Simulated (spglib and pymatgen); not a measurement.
# K₃Co(NO₂)₆ structure problem

```cif
data_Co4K12N24O48
_chemical_formula_sum 'K12 Co4 N24 O48'
_space_group_name_H-M_alt 'Fm-3'
_space_group_IT_number 202
_space_group_name_Hall '-F 2 2 3'
_cell_length_a 10.68792
_cell_length_b 10.68792
_cell_length_c 10.68792
_cell_angle_alpha 90.000
_cell_angle_beta 90.000
_cell_angle_gamma 90.000
loop_
_atom_site_label
_atom_site_type_symbol
_atom_site_symmetry_multiplicity
_atom_site_Wyckoff_symbol
_atom_site_fract_x
_atom_site_fract_y
_atom_site_fract_z
_atom_site_occupancy
K1 K 8 c 0.25000 0.25000 0.25000 1
K2 K 4 b 0.50000 0.50000 0.50000 1
Co1 Co 4 a 0.00000 0.00000 0.00000 1
N1 N 24 e 0.00000 0.00000 0.18402 1
O1 O 48 h 0.00000 0.10120 0.24283 1
```

List the strongest reflections for Cu Kα radiation (λ = 1.54184 Å).

Simulated powder pattern, Cu Kα, λ = 1.54184 Å (kinematic, ideal powder, no thermal factors, no anomalous dispersion; the 30 strongest lines at most, above 1 %, up to 2θ = 90°):

```json
[
 {"2θ (°)": "14.35", "I/Imax (%)": "48", "hkl": "(111)"},
 {"2θ (°)": "16.59", "I/Imax (%)": "41", "hkl": "(200)"},
 {"2θ (°)": "23.54", "I/Imax (%)": "57", "hkl": "(220)"},
 {"2θ (°)": "28.94", "I/Imax (%)": "19", "hkl": "(222)"},
 {"2θ (°)": "33.54", "I/Imax (%)": "100", "hkl": "(400)"},
 {"2θ (°)": "36.65", "I/Imax (%)": "1.7", "hkl": "(331)"},
 {"2θ (°)": "37.64", "I/Imax (%)": "48", "hkl": "(420)+(402)"},
 {"2θ (°)": "41.39", "I/Imax (%)": "86", "hkl": "(422)"},
 {"2θ (°)": "44.02", "I/Imax (%)": "11", "hkl": "(511)+(333)"},
 {"2θ (°)": "48.16", "I/Imax (%)": "18", "hkl": "(440)"},
 {"2θ (°)": "50.52", "I/Imax (%)": "3.2", "hkl": "(531)+(513)"},
 {"2θ (°)": "51.29", "I/Imax (%)": "1.1", "hkl": "(600)+(442)"},
 {"2θ (°)": "54.28", "I/Imax (%)": "24", "hkl": "(620)+(602)"},
 {"2θ (°)": "62.01", "I/Imax (%)": "3.0", "hkl": "(551)+(711)"},
 {"2θ (°)": "62.68", "I/Imax (%)": "5.7", "hkl": "(604)+(640)"},
 {"2θ (°)": "65.34", "I/Imax (%)": "53", "hkl": "(624)+(642)"},
 {"2θ (°)": "70.49", "I/Imax (%)": "10", "hkl": "(800)"},
 {"2θ (°)": "75.47", "I/Imax (%)": "9.0", "hkl": "(660)+(822)"},
 {"2θ (°)": "77.32", "I/Imax (%)": "1.8", "hkl": "(715)+(751)"},
 {"2θ (°)": "77.93", "I/Imax (%)": "3.2", "hkl": "(662)"},
 {"2θ (°)": "80.35", "I/Imax (%)": "11", "hkl": "(804)+(840)"},
 {"2θ (°)": "82.76", "I/Imax (%)": "1.6", "hkl": "(842)+(824)"},
 {"2θ (°)": "85.16", "I/Imax (%)": "14", "hkl": "(664)"},
 {"2θ (°)": "89.94", "I/Imax (%)": "1.9", "hkl": "(844)"}
]
```

Structure: Materials Project mp-20299, relaxed with DFT. (spglib and pymatgen; tolerance 0.01 Å.)
